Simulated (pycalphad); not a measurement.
An equivalent pycalphad script:

```python
from pycalphad import Database, equilibrium, calculate, variables as v
import numpy as np
db = Database('COST507.tdb')
comps = ['FE', 'TI', 'VA']
phases = ['BCC_A2', 'FCC_A1', 'FETI', 'HCP_A3', 'LAVES_C14', 'LIQUID']
eq = equilibrium(db, comps, phases, {v.X('TI'): 0.0181, v.T: np.arange(2150, 499, -75), v.P: 101325, v.N: 1}, output=['HM', 'SM'])
```

All values are pycalphad results on the COST 507 light-alloy database (1999) (1 atm), not direct measurements. These are 1990s assessments: newer ones move some temperatures and phases. Amounts are mole fractions of atoms. Diffusion is slow at the low end, where real alloys seldom reach equilibrium.

Results at three of the temperatures:

```
T = 1625.00 K, P = 101325 Pa, N = 1 mol of atoms
G = -93459 J/mol, H = 49964 J/mol, S = 88.26 J/(mol K)  (SER reference)
chemical potentials (J/mol): Fe -91751, Ti -186105
phase             fraction      x(Fe)      x(Ti)
BCC_A2              1.0000     0.9819     0.0181
```

```
T = 1475.00 K, P = 101325 Pa, N = 1 mol of atoms
G = -80502 J/mol, H = 44052 J/mol, S = 84.44 J/(mol K)  (SER reference)
chemical potentials (J/mol): Fe -78851, Ti -170060
phase             fraction      x(Fe)      x(Ti)
BCC_A2              1.0000     0.9819     0.0181
```

```
T = 875.00 K, P = 101325 Pa, N = 1 mol of atoms
G = -35790 J/mol, H = 17637 J/mol, S = 61.06 J/(mol K)  (SER reference)
chemical potentials (J/mol): Fe -34392, Ti -111609
phase             fraction      x(Fe)      x(Ti)
BCC_A2              0.9747     0.9895     0.0105
LAVES_C14           0.0253     0.6892     0.3108
```

Changes of the phase set, refined by bisection:

| T (K) | phases above | phases below |
|---|---|---|
| 1785.4 | LIQUID | BCC_A2 + LIQUID |
| 1746.7 | BCC_A2 + LIQUID | BCC_A2 |
| 978.8 | BCC_A2 | BCC_A2 + LAVES_C14 |

Database names, with the compositions (at.%) that they take in these runs: LAVES_C14: Fe 67-70 Ti 30-33. BCC_A2 is bcc.
